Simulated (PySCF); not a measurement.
Gas-phase reaction: BH + 2 O ⇌ HBO₂

Energies from PySCF (xtb for GFN2), thermal terms from the rigid-rotor harmonic-oscillator model, ideal gas at 1 bar. 'Table' is the NASA 1993 thermochemical table (part measured, part estimated). † marks an energy on the PBE0/def2-TZVP geometry and frequencies; other levels use their own. CCSD(T) freezes the core. 6-31G* has spherical d functions here. Open shells (unrestricted): O (multiplicity 3, electronic degeneracy 9); the rest are closed-shell singlets. GFN2 has no spin-polarisation term. Spin-orbit splitting is ignored; it lowers the true energy and changes the entropy of O. B3LYP is the form with VWN-RPA correlation. CCSD(T) isn't extrapolated to the basis-set limit; its ΔH°(298 K) is -1409.8 kJ in def2-SVP and -1432.9 kJ in def2-TZVPP. The harmonic model lacks anharmonicity and excited electronic states, which grow with temperature; levels with a mode under 35 cm⁻¹ are left out. The table's entry may be an old estimate for BH, HBO₂ (not checked at source).

ΔH° and ΔS° at 298 K: table -1502 kJ, -254 J/K; B3LYP/def2-TZVP† -1481 kJ, -253 J/K; CCSD(T)/def2-SVP† -1410 kJ, -253 J/K; CCSD(T)/def2-TZVPP† -1433 kJ, -253 J/K; GFN2-xTB -2242 kJ, -250 J/K; HF/6-31G* -994 kJ, -253 J/K.

Problem. With the heat capacities included, give log10 K at 500, 600, 1200, 1800, 2000 K for each.

Solution. 
| T (K) | table | B3LYP/def2-TZVP† | CCSD(T)/def2-SVP† | CCSD(T)/def2-TZVPP† | GFN2-xTB | HF/6-31G* |
|---|---|---|---|---|---|---|
| 500 | 143.4 | 141.4 | 134.0 | 136.4 | 221.1 | 90.5 |
| 600 | 117.2 | 115.6 | 109.4 | 111.4 | 182.0 | 73.1 |
| 1200 | 51.4 | 50.8 | 47.7 | 48.7 | 84.1 | 29.5 |
| 1800 | 29.4 | 29.1 | 27.1 | 27.7 | 51.5 | 14.9 |
| 2000 | 25.0 | 24.8 | 23.0 | 23.6 | 44.9 | 12.0 |
Ten kJ in ΔG° is worth 1.04 decades in K at 500 K and 0.26 at 2000 K. Holding ΔH° and ΔS° at their 298 K values would give 25.9 (table), 25.5 (B3LYP/def2-TZVP†), 23.6 (CCSD(T)/def2-SVP†) at 2000 K.
